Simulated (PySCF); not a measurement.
Gas-phase reaction: SiF4 + 3 SiBr4 → 4 SiBr2 + 4 BrF

Computed with PySCF and rigid-rotor harmonic-oscillator thermochemistry at 1 bar. † marks an energy on the PBE0/def2-TZVP geometry and frequencies; other levels use their own. MP2 freezes the core. All species are closed-shell singlets. Br: all electrons, no relativistic terms. MP2 isn't extrapolated to the basis-set limit.

MP2/def2-SVP† gives ΔH°(298 K) = 2474 kJ.

Question: What do M06-2X/def2-TZVP†, ωB97X-V/def2-TZVP†, PBE0/def2-TZVP give?

Answer: M06-2X/def2-TZVP†: 2403 kJ; ωB97X-V/def2-TZVP†: 2418 kJ; PBE0/def2-TZVP: 2354 kJ. For scale, ΔH°(298 K) is 2474 kJ at this level, 2359 kJ at ωB97M-V/def2-TZVP†, and runs from 1826 to 2571 kJ over the 19 levels computed.
